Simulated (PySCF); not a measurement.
CH₄GeO₂, SMILES O=[CH][GeH2][OH].

Geometry: B3LYP-D3(BJ)/def2-SVP. The structure was generated by enumeration, and PubChem lists no compound with its InChIKey, so it may never have been made. The values are those of a single conformer.

Two levels are set side by side: PBE/def2-TZVP (PySCF) and r2SCAN/def2-TZVP (PySCF). Same geometry, gas phase. Differences are taken from unrounded values.

```csv
quantity,r2SCAN
orbital gap (eV),3.27
highest occupied level (eV),-5.94
lowest empty level (eV),-2.66
dipole moment (D),1.74
mean polarisability (bohr³),49.4
```

Problem. What does PBE give, and how far is it from r2SCAN? (The exact figures need the calculation; the answer reports its results.)

Solution. 
```json
[
 {"quantity": "orbital gap (eV)", "PBE": "2.81", "PBE minus r2SCAN": "-0.46"},
 {"quantity": "highest occupied level (eV)", "PBE": "-5.66", "PBE minus r2SCAN": "0.27"},
 {"quantity": "lowest empty level (eV)", "PBE": "-2.86", "PBE minus r2SCAN": "-0.19"},
 {"quantity": "dipole moment (D)", "PBE": "1.68", "PBE minus r2SCAN": "-0.06"},
 {"quantity": "mean polarisability (bohr³)", "PBE": "50.8", "PBE minus r2SCAN": "1.4"}
]
```

Rough cost on one machine, each run with all the roots and properties that it gave: r2SCAN against PBE about 3 times.
